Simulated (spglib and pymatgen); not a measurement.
The cell below is in an arbitrary setting: basis, origin, orientation and order of atoms are not standard.

```
Y10Cd3Ru
1.0
   -6.42887    -8.82968     8.42910
    6.91720    -4.51617    -4.96599
   -4.45878    -0.59919    13.04238
Cd Ru Y
6 2 20
Cartesian
 -3.90873 -12.40791  13.66305
 -3.32731  -9.94213   9.01549
 -2.65019  -7.11332  10.60108
 -3.31268  -6.01598   5.46544
  1.22715  -8.97998   2.20621
 -5.70475  -8.38993  10.72231
 -5.54312  -4.23291  13.30605
 -1.50408  -1.94246   7.49484
 -4.50870  -7.20291   8.09389
 -3.27949  -9.76059  12.13209
 -1.04456  -7.67909   7.46399
  3.60544  -6.96300   0.46978
 -0.88404 -11.23336   7.45395
  2.20268  -3.80048  -0.84251
 -0.47525  -4.59360   5.50263
 -2.37849  -4.38872   8.50173
  2.12597  -6.29191   3.63517
 -4.46547  -6.77819  13.65589
 -5.51444 -11.84217  16.80014
 -1.21610  -7.68868   3.76780
 -8.07740 -10.16884  18.64014
 -6.44771  -9.90028  13.73418
 -2.09347 -12.74312  10.60819
 -7.02850  -5.10482  15.49594
  0.72329  -3.12936   2.32287
 -5.39873  -4.83630  10.58993
 -4.66875  -1.78666  12.29929
  4.80396  -5.49884  -2.71002
```

Problem. Reduce this cell to its standard setting and name the space group.

Solution. Hexagonal, point group 6/mmm, Pearson symbol hP28; the primitive cell holds 28 atoms. Sites, in one of the equivalent choices of origin:

Space group P6₃/mmc (No. 194); a = 9.639 Å, b = 9.639 Å, c = 9.871 Å, α = 90.00°, β = 90.00°, γ = 120.00°

```
atom  site  symmetry       x       y       z
----  ----  --------  ------  ------  ------
Y       2a      -3m.  0.0000  0.0000  0.0000
Y      12k       .m.  0.2098  0.4196  0.0602
Y       6h       mm2  0.5413  0.0826  0.2500
Cd      6h       mm2  0.2291  0.1146  0.2500
Ru      2c      -6m2  0.3333  0.6667  0.2500
```

Structure: Materials Project mp-1192484, relaxed with DFT. Worked out with spglib and pymatgen to 0.01 Å.
